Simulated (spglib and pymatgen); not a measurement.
**TiGeIr: one structure**

```yaml
crystal:
  lattice:
    - [-3.72575, 5.50129, 3.22396]
    - [3.72575, -5.50129, 3.22396]
    - [3.72575, 5.50129, -3.22396]
  atoms:
    - { symbol: Ti, position: [0.60332, 0.04788, 0.05544] }
    - { symbol: Ti, position: [0.99244, 0.54788, 0.94456] }
    - { symbol: Ti, position: [0.98375, 0.99821, 0.48554] }
    - { symbol: Ti, position: [0.51267, 0.49821, 0.51446] }
    - { symbol: Ti, position: [0.42147, 0.67174, 0.24973] }
    - { symbol: Ti, position: [0.42201, 0.17174, 0.75027] }
    - { symbol: Ge, position: [0.33089, 0.50371, 0.83626] }
    - { symbol: Ge, position: [0.66745, 0.49463, 0.16374] }
    - { symbol: Ge, position: [0.33089, 0.99463, 0.32718] }
    - { symbol: Ge, position: [0.66745, 0.00371, 0.67282] }
    - { symbol: Ge, position: [0.04343, 0.24569, 0.29774] }
    - { symbol: Ge, position: [0.94795, 0.74569, 0.70226] }
    - { symbol: Ir, position: [0.25096, 0.67832, 0.66992] }
    - { symbol: Ir, position: [0.00840, 0.58104, 0.33008] }
    - { symbol: Ir, position: [0.25096, 0.08104, 0.07264] }
    - { symbol: Ir, position: [0.00840, 0.17832, 0.92736] }
    - { symbol: Ir, position: [0.74987, 0.74987, 0.00000] }
    - { symbol: Ir, position: [0.74987, 0.24987, 0.50000] }
```

Give it as an XYZ file.


```xyz
18
Lattice="-3.7258 5.5013 3.2240 3.7258 -5.5013 3.2240 3.7258 5.5013 -3.2240" Properties=species:S:1:pos:R:3 pbc="T T T"
Ti    -1.8629     3.3606     1.9207
Ti     1.8629     7.6419     1.9207
Ti     1.8629     2.5915     4.8244
Ti     1.8629     2.9097     1.6004
Ti     1.8629    -0.0030     2.7193
Ti     1.8629     5.5043    -0.5046
Ge     3.7596     3.6498    -0.0054
Ge    -0.0338     1.8515     3.2186
Ge     3.6919    -1.8515     3.2186
Ge     0.0338     7.3528    -0.0054
Ge     1.8629     0.5253    -0.0278
Ge     1.8629     4.9760     3.1962
Ir     4.0882     1.3344     0.8362
Ir     3.3633    -1.3344     0.8362
Ir    -0.3624     1.3344     0.8362
Ir     4.0882     4.1669    -2.3878
Ir     0.0000     0.0000     4.8351
Ir     0.0000     5.5013     1.6111
```

Coordinates from mp-1105606 of the Materials Project (computed, not measured). By spglib and pymatgen, symprec 0.01 Å.
